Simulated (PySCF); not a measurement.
Gas-phase reaction: Br₂ + C₃H₆ (cyclic) = 2 HBr + C₃H₄ (propyne)

Energies from PySCF, thermal terms from the rigid-rotor harmonic-oscillator model, ideal gas at 1 bar. 'Table' is the NASA 1993 thermochemical table (part measured, part estimated). † marks an energy on the PBE0/def2-TZVP geometry and frequencies; other levels use their own. 6-31G* has spherical d functions here. All species are closed-shell singlets. B3LYP is the form with VWN-RPA correlation. Br: all electrons, no relativistic terms.

| level | ΔH°(298 K), kJ |
|---|---|
| table | 27.4 |
| B3LYP/6-31G* | 57.0 |
| B3LYP/def2-TZVP† | 22.9 |
| HF/6-31G* | ? |
| M06-2X/def2-TZVP† | 49.3 |
| PBE/def2-TZVP† | ? |
| PBE0/def2-SVP† | 63.2 |
| PBE0/def2-TZVP | ? |
| LDA/def2-TZVP† | ? |

Q: Fill in the missing entries.

A: 
- HF/6-31G*, ΔH°(298 K), kJ: 23.9
- PBE/def2-TZVP†, ΔH°(298 K), kJ: 52.9
- PBE0/def2-TZVP, ΔH°(298 K), kJ: 60.6
- LDA/def2-TZVP†, ΔH°(298 K), kJ: 86.6
